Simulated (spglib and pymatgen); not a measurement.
This cell was written in a non-standard basis with a shifted origin.

```yaml
crystal:
  lattice:
    - [7.09962, -8.11482, 8.36517]
    - [2.10660, -11.29071, 10.73000]
    - [1.55156, 8.62308, -15.21448]
  atoms:
    - { symbol: K, position: [0.11448, 0.27473, 0.78416] }
    - { symbol: K, position: [0.92114, 0.57029, 0.68194] }
    - { symbol: K, position: [0.67114, 0.57029, 0.93194] }
    - { symbol: K, position: [0.36448, 0.27473, 0.53416] }
    - { symbol: Pd, position: [0.38969, 0.92459, 0.85909] }
    - { symbol: Pd, position: [0.39281, 0.42251, 0.35805] }
    - { symbol: Pd, position: [0.64281, 0.42251, 0.10805] }
    - { symbol: Pd, position: [0.64593, 0.92043, 0.60701] }
    - { symbol: Pd, position: [0.89593, 0.92043, 0.35701] }
    - { symbol: Pd, position: [0.13969, 0.92459, 0.10909] }
    - { symbol: Se, position: [0.41958, 0.28469, 0.12250] }
    - { symbol: Se, position: [0.61604, 0.56033, 0.34360] }
    - { symbol: Se, position: [0.37936, 0.53369, 0.58028] }
    - { symbol: Se, position: [0.65626, 0.31133, 0.88582] }
    - { symbol: Se, position: [0.73954, 0.31133, 0.46910] }
    - { symbol: Se, position: [0.00286, 0.28469, 0.20578] }
    - { symbol: Se, position: [0.29608, 0.53369, 0.99700] }
    - { symbol: Se, position: [0.03276, 0.56033, 0.26032] }
```

Task: Reduce this cell to its standard setting and name the space group.

Result: Orthorhombic, point group mmm, Pearson symbol oF72; the primitive cell holds 18 atoms. Sites, in one of the equivalent choices of origin:

Space group Fddd, origin choice 1 (No. 70); a = 6.3578 Å, b = 11.0460 Å, c = 26.5425 Å, α = β = γ = 90.00°

```csv
atom,site,symmetry,x,y,z
K,16g,..2,0.0000,0.0000,0.4261
Pd,16g,..2,0.0000,0.0000,0.2490
Pd,8a,222,0.0000,0.0000,0.0000
Se,32h,1,0.2567,0.0834,0.1877
```

Coordinates from mp-14339 of the Materials Project (computed, not measured). By spglib and pymatgen, symprec 0.01 Å.
